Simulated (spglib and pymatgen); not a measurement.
**CsCoNiF₆ in Imma**

Space group Imma (No. 74); a = 7.364 Å, b = 7.407 Å, c = 10.383 Å, α = 90.00°, β = 90.00°, γ = 90.00°

```json
[
 {"atom": "Cs", "site": "4e", "symmetry": "mm2", "x": "0.0000", "y": "0.2500", "z": "0.3779"},
 {"atom": "Co", "site": "4a", "symmetry": "2/m..", "x": "0.0000", "y": "0.0000", "z": "0.0000"},
 {"atom": "Ni", "site": "4d", "symmetry": ".2/m.", "x": "0.2500", "y": "0.2500", "z": "0.7500"},
 {"atom": "F", "site": "4e", "symmetry": "mm2", "x": "0.0000", "y": "0.2500", "z": "0.0685"},
 {"atom": "F", "site": "4e", "symmetry": "mm2", "x": "0.0000", "y": "0.2500", "z": "0.6770"},
 {"atom": "F", "site": "16j", "symmetry": "1", "x": "0.1892", "y": "0.5493", "z": "0.1203"}
]
```

Problem. How many optical modes are there at Γ, of which symmetry, and which show in IR and Raman spectra?

Solution. Point group mmm, 18 atoms in the primitive cell, 54 modes. Γ = 6Ag + 3B1g + 6B2g + 6B3g + 5Au + 10B1u + 9B2u + 9B3u. Acoustic: B1u + B2u + B3u. IR active: 9B1u + 8B2u + 8B3u. Raman active: 6Ag + 3B1g + 6B2g + 6B3g. Silent: 5Au. (Labels as in phonopy's character tables, standard setting.)

Problem. Which tensor components does the point group allow?

Solution. 
```
Quantity                                                                               Result
------------------------  -------------------------------------------------------------------
Point group                                                                               mmm
Centre of inversion                                                                       yes
Chiral (Sohncke) group                                                                     no
Spontaneous polarisation                                                            forbidden
Dielectric tensor                                       3 independent; non-zero ε11, ε22, ε33
Piezoelectric tensor                                                                 all zero
Elastic tensor            9 independent; non-zero C11, C12, C13, C22, C23, C33, C44, C55, C66
```

(Cartesian frame: a along x, b in the xy plane; Voigt indices.)

Coordinates from mp-1228915 of the Materials Project (computed, not measured). By spglib and pymatgen, symprec 0.01 Å.
